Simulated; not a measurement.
Related cells compared by their volume per atom.

Cell A: W (Pm-3n), 8 atoms in the cell; this is a cell whose start was taken from, or built on, an entry of a structure database, and that this text hasn't matched to a measured one; spin state with PBE: run without spin, k-point mesh 10×10×10 on the run's own vectors.
```yaml
crystal:
  lattice:
    - [5.07952, 0.00000, 0.00000]
    - [0.00000, 5.07952, 0.00000]
    - [0.00000, 0.00000, 5.07952]
  atoms:
    - { symbol: W, position: [0.00000, 0.00000, 0.00000] }
    - { symbol: W, position: [0.50000, 0.50000, 0.50000] }
    - { symbol: W, position: [0.00000, 0.50000, 0.25000] }
    - { symbol: W, position: [0.00000, 0.50000, 0.75000] }
    - { symbol: W, position: [0.25000, 0.00000, 0.50000] }
    - { symbol: W, position: [0.75000, 0.00000, 0.50000] }
    - { symbol: W, position: [0.50000, 0.75000, 0.00000] }
    - { symbol: W, position: [0.50000, 0.25000, 0.00000] }
```

Cell B: W (bcc, Im-3m), 1 atom in the cell; spin state with PBE: run without spin, k-point mesh 26×26×26 on the run's own vectors.
```
W
1.0
   -1.59191     1.59191     1.59191
    1.59191    -1.59191     1.59191
    1.59191     1.59191    -1.59191
W
1
Direct
  0.00000   0.00000   0.00000
```

Computed with an electronic-structure code (plane waves, PAW), its PAW set soft_1. Each column's cells are at rest at that level. No structure search was made; lower ones may exist. The meshes named are those of the closing points.

Values (Å³):

```tsv
system	PBE	r2SCAN (own geometry)
A	16.38	16.14
B	16.14	15.92
```

With PBE the value of A exceeds that of B by 0.24 Å³. With r2SCAN (own geometry) the value of A exceeds that of B by 0.22 Å³.

The program is a quantum-chemistry and plane-wave code.
